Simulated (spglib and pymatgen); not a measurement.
The cell below is in an arbitrary setting: basis, origin, orientation and order of atoms are not standard.

```
CELL_PARAMETERS angstrom
     10.31580    -1.76299   -12.55415
    -12.75559    -1.22903    10.96953
     -1.44618     1.75453   -12.07672
ATOMIC_POSITIONS crystal
  Ni 0.03782 0.59860 0.50356
  Ni 0.99754 0.32846 0.77370
  Ni 0.29560 0.35638 0.24578
  Ni 0.25532 0.08624 0.51592
  Si 0.07867 0.28335 0.81881
  Si 0.74074 0.25007 0.35209
  Si 0.55240 0.43477 0.66739
  Si 0.49466 0.87703 0.72513
  Si 0.67915 0.38383 0.21833
  Si 0.79848 0.80781 0.29435
  Si 0.21447 0.40149 0.20067
  Si 0.61399 0.30101 0.80115
  Sm 0.39827 0.65159 0.45057
  Sm 0.21637 0.60892 0.99324
  Sm 0.16499 0.91831 0.68385
  Sm 0.12815 0.76653 0.33563
  Sm 0.70768 0.52873 0.07343
  Sm 0.89487 0.03325 0.56891
  Sm 0.58466 0.90571 0.19645
  Sm 0.50317 0.00232 0.59984
  Sm 0.07677 0.07592 0.02624
  Sm 0.58546 0.15611 0.94605
  Sm 0.70848 0.77913 0.82303
  Sm 0.78997 0.68252 0.41964
```

Question: Find the space group, the conventional cell and the occupied Wyckoff positions.

Answer: Orthorhombic, point group mmm, Pearson symbol oP24; the primitive cell holds 24 atoms. Sites, in one of the equivalent choices of origin:

Space group Pnma (No. 62); a = 11.5586 Å, b = 4.1732 Å, c = 11.5555 Å, α = β = γ = 90.00°

```json
[
 {"atom": "Sm", "site": "4c", "symmetry": ".m.", "x": "0.0615", "y": "0.2500", "z": "0.1252"},
 {"atom": "Sm", "site": "4c", "symmetry": ".m.", "x": "0.3834", "y": "0.2500", "z": "0.0575"},
 {"atom": "Sm", "site": "4c", "symmetry": ".m.", "x": "0.2132", "y": "0.2500", "z": "0.8033"},
 {"atom": "Si", "site": "4c", "symmetry": ".m.", "x": "0.3002", "y": "0.2500", "z": "0.4912"},
 {"atom": "Si", "site": "4c", "symmetry": ".m.", "x": "0.0289", "y": "0.7500", "z": "0.3135"},
 {"atom": "Ni", "site": "4c", "symmetry": ".m.", "x": "0.1289", "y": "0.2500", "z": "0.3649"}
]
```

The structure is the DFT-relaxed one (GGA, GGA+U or r2SCAN) of Materials Project entry mp-617312. By spglib and pymatgen, symprec 0.01 Å.
